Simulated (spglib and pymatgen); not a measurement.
CeCuSi₂Ni structure problem

The cell below is in an arbitrary setting: basis, origin, orientation and order of atoms are not standard.

```yaml
crystal:
  lattice:
    - [-3.63661, 2.17432, 3.69365]
    - [-0.46811, 3.98095, -0.58331]
    - [-3.82505, -0.62246, -1.17853]
  atoms:
    - { symbol: Ce, position: [0.13220, 0.81723, 0.18167] }
    - { symbol: Cu, position: [0.63220, 0.06723, 0.93167] }
    - { symbol: Ni, position: [0.63220, 0.56723, 0.43167] }
    - { symbol: Si, position: [0.38068, 0.19299, 0.55743] }
    - { symbol: Si, position: [0.88372, 0.44147, 0.80591] }
```

Q: Find the space group, the conventional cell and the occupied Wyckoff positions.

A: Tetragonal, point group -42m, Pearson symbol tI10; the primitive cell holds 5 atoms. Sites, in one of the equivalent choices of origin:

Space group I-4m2 (No. 119); a = 4.0506 Å, b = 4.0506 Å, c = 9.6730 Å, α = 90.00°, β = 90.00°, γ = 90.00°

```csv
atom,site,symmetry,x,y,z
Ce,2a,-4m2,0.0000,0.0000,0.0000
Si,4e,2mm.,0.0000,0.0000,0.3758
Cu,2d,-4m2,0.5000,0.0000,0.2500
Ni,2c,-4m2,0.0000,0.5000,0.2500
```

Structure: Materials Project mp-1226605, relaxed with DFT. (spglib and pymatgen; tolerance 0.01 Å.)
